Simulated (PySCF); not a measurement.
Gas-phase reaction: 2 GeH2 + 3 F2 ⇌ 2 GeHF3 + H2

Method: PySCF energies plus ideal-gas RRHO corrections (1 bar). † marks an energy on the PBE0/def2-TZVP geometry and frequencies; other levels use their own. MP2 and CCSD(T) freeze the core. 6-31G* has spherical d functions here. All species are closed-shell singlets. Ge: all electrons, no relativistic terms. GeH2, GeHF3: computed as isolated molecules; such fragments, hydroxides, amides, oligomers or adducts are transient or little studied in the gas. MP2 isn't extrapolated to the basis-set limit; its ΔH°(298 K) is -2372.8 kJ in def2-SVP and -2439.1 kJ in def2-TZVPP. CCSD(T) isn't extrapolated to the basis-set limit; its ΔH°(298 K) is -2223.5 kJ in def2-SVP and -2300.4 kJ in def2-TZVPP. The harmonic model lacks anharmonicity and excited electronic states, which grow with temperature; levels with a mode under 35 cm⁻¹ are left out.

| level | ΔE electronic, kJ | ΔH°(298 K), kJ | ΔS°(298 K), J/K | ΔG°(1800 K), kJ |
|---|---|---|---|---|
| CCSD(T)/def2-SVP† | -2245 | -2223 | -327 | -1672 |
| HF/6-31G* | -2341 | -2318 | -332 | -1755 |
| HF/def2-TZVP† | -2441 | -2419 | -327 | -1868 |
| M06-2X/def2-TZVP† | -2438 | -2416 | -327 | -1865 |
| MP2/def2-SVP† | -2395 | -2373 | -327 | -1822 |
| PBE/def2-TZVP† | -2183 | -2162 | -327 | -1610 |
| r2SCAN/def2-TZVP† | -2326 | -2304 | -327 | -1753 |
| LDA/def2-TZVP† | -2312 | -2291 | -327 | -1739 |
| ωB97M-V/def2-TZVP† | -2289 | -2268 | -327 | -1716 |
ΔH° is lowest at HF/def2-TZVP† and highest at PBE/def2-TZVP†. No reference value is set beside these.
